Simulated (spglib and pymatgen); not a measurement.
Space group I4/mmm (No. 139); a = b = 4.059 Å, c = 12.327 Å, α = β = γ = 90.00°

| atom | site | symmetry | x | y | z |
|---|---|---|---|---|---|
| Ba | 2a | 4/mmm | 0.0000 | 0.0000 | 0.0000 |
| P | 4e | 4mm | 0.0000 | 0.0000 | 0.3429 |
| Os | 4d | -4m2 | 0.0000 | 0.5000 | 0.2500 |

The cell is strained by -3 % along [110]; perpendicular directions and fractional coordinates are kept.

What space group results, and how do the sites split?

Orthorhombic, point group mmm (order 8, from 16), Pearson symbol oF20. (No energy is implied.) Sites in one of the equivalent settings:

Space group Fmmm (No. 69); a = 5.568 Å, b = 5.740 Å, c = 12.327 Å, α = 90.00°, β = 90.00°, γ = 90.00°

```csv
atom,site,symmetry,x,y,z
Ba,4a,mmm,0.0000,0.0000,0.0000
P,8i,mm2,0.0000,0.0000,0.3429
Os,8f,222,0.2500,0.2500,0.2500
```

Structure: Materials Project mp-12056, relaxed with DFT. Worked out with spglib and pymatgen to 0.01 Å.
